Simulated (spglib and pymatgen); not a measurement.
Simulated powder pattern, Fe Kα, λ = 1.93735 Å (kinematic, ideal powder, no thermal factors, no anomalous dispersion; the 14 strongest lines at most, above 1 %, up to 2θ = 90°):

```csv
2θ (°),I/Imax (%)
22.78,49
33.02,9.6
37.58,39
40.00,100
41.95,14
48.26,30
54.00,38
56.04,24
64.42,12
72.65,16
73.98,25
75.64,12
83.11,9.6
86.31,13
```

### Question
Which structure gives this pattern?
A. Sr2YbTaO6, P2₁/c (No. 14), a = 5.8468 Å, b = 5.9630 Å, c = 10.1655 Å, α = γ = 90.00°, β = 125.09°
B. Sr3YbRhO6, R-3c, hexagonal axes (No. 167), a = b = 9.8121 Å, c = 11.4187 Å, α = β = 90.00°, γ = 120.00°
C. Sr3SmRhO6, R-3c, hexagonal axes (No. 167), a = b = 9.9168 Å, c = 11.5600 Å, α = β = 90.00°, γ = 120.00°

### Answer
B, Sr3YbRhO6, R-3c, hexagonal axes (No. 167), a = b = 9.8121 Å, c = 11.4187 Å, α = β = 90.00°, γ = 120.00°

Other candidates: Sr3SmRhO6, DFT-relaxed, Materials Project mp-17829; Sr2YbTaO6, DFT-relaxed, Materials Project mp-1105266.

Coordinates from mp-18134 of the Materials Project (computed, not measured). (spglib and pymatgen; tolerance 0.01 Å.)
